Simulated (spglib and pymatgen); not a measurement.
Consider the following.

```xyz
12
Lattice="5.2468 0.0000 0.0000 -2.6234 4.5438 0.0000 0.0000 0.0000 8.8716" Properties=species:S:1:pos:R:3 pbc="T T T"
Cs     0.0000     0.0000     4.4358
Sc     0.0000     0.0000     0.0000
S      0.0000     3.0292     1.7962
S      2.6234     1.5146     7.0755
O     -0.2282     1.6465     1.2792
O      1.3116     3.5230     1.2792
O     -1.0834     3.9182     1.2792
O      1.5400     0.6256     7.5924
O      2.3952     2.8974     7.5924
O      3.9350     1.0209     7.5924
O      0.0000     3.0292     3.2545
O      2.6234     1.5146     5.6172
```

**Question.** Determine the space group and list the independent atoms.

**Answer.** Trigonal, point group 32, Pearson symbol hP12; the primitive cell holds 12 atoms. Sites, in one of the equivalent choices of origin:

Space group P321 (No. 150); a = b = 5.247 Å, c = 8.872 Å, α = β = 90.00°, γ = 120.00°

| atom | site | symmetry | x | y | z |
|---|---|---|---|---|---|
| Cs | 1b | 32. | 0.0000 | 0.0000 | 0.5000 |
| Sc | 1a | 32. | 0.0000 | 0.0000 | 0.0000 |
| S | 2d | 3.. | 0.3333 | 0.6667 | 0.2025 |
| O | 6g | 1 | 0.1377 | 0.3624 | 0.1442 |
| O | 2d | 3.. | 0.3333 | 0.6667 | 0.3668 |

Coordinates from mp-1213159 of the Materials Project (computed, not measured). (spglib and pymatgen; tolerance 0.01 Å.)
